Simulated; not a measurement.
Dissociation curve of AlH (anion, charge -1), lowest doublet found (which spin is the ground state isn't settled by this scan).

Methods: UKS-PBE0 = unrestricted PBE0/aug-cc-pVTZ; NEVPT2 = unnamed code with SC NEVPT2 on CASSCF(5,5)/aug-cc-pVTZ, frozen core; ROCCSD(T) = unnamed code with CCSD(T) on ROHF/aug-cc-pVTZ, frozen core; UCCSDT = CCSDT on UHF/aug-cc-pVTZ, frozen core.

Energies are in kJ/mol, each relative to the lowest point of its own curve between 1.38 and 2.04 Å, where full CI is lowest.

```csv
R / Å,UKS-PBE0,NEVPT2,ROCCSD(T),UCCSDT
1.10,365.6,370.0,366.5,366.5
1.19,223.8,226.6,223.2,223.2
1.27,138.1,140.1,136.9,136.9
1.31,106.1,107.8,104.7,104.8
1.38,63.5,64.9,62.1,62.2
1.44,38.0,39.3,36.8,36.9
1.48,25.6,26.7,24.5,24.6
1.53,14.1,15.1,13.3,13.3
1.58,6.5,7.3,5.9,6.0
1.66,?,?,0.4,0.4
1.71,0.0,0.0,0.0,0.0
1.80,3.2,?,3.5,3.5
1.91,12.2,?,13.0,12.8
2.04,27.2,?,28.1,27.9
2.21,49.7,44.9,50.7,50.3
2.41,76.6,69.8,77.2,76.6
2.67,108.5,99.6,108.4,107.5
2.99,141.0,130.4,139.9,138.7
3.38,170.6,159.6,169.0,167.7
3.82,192.2,183.5,192.4,191.1
4.38,207.7,—,212.2,211.3
5.18,217.6,—,228.6,—
```

**Question.** Fill in the missing entries.

**Answer.** 
- 1.66, UKS-PBE0: 0.6
- 1.66, NEVPT2: 1.0
- 1.80, NEVPT2: 2.5
- 1.91, NEVPT2: 10.5
- 2.04, NEVPT2: 24.2

Dashes: no converged value, or the column stops at the first point that the program doubted or that broke a chosen test of continuity, which isn't proof of a fault.

The unrestricted determinant behind UKS-PBE0 is spin-contaminated at 3.82 to 5.18 Å (<S²> up to 1.2, against 0.75 for a pure doublet). Where the anion isn't bound against loss of the electron, the finite basis alone holds it. The natural occupations jump between 3.82 and 4.38 Å in the active space behind NEVPT2. The T1 diagnostic of CCSD on the restricted reference of ROCCSD(T) exceeds 0.045 at 3.38 to 5.18 Å. The unrestricted determinant behind UCCSDT is spin-contaminated at 1.10 to 1.80, 2.99 to 5.18 Å (<S²> up to 1.7, against 0.75 for a pure doublet).
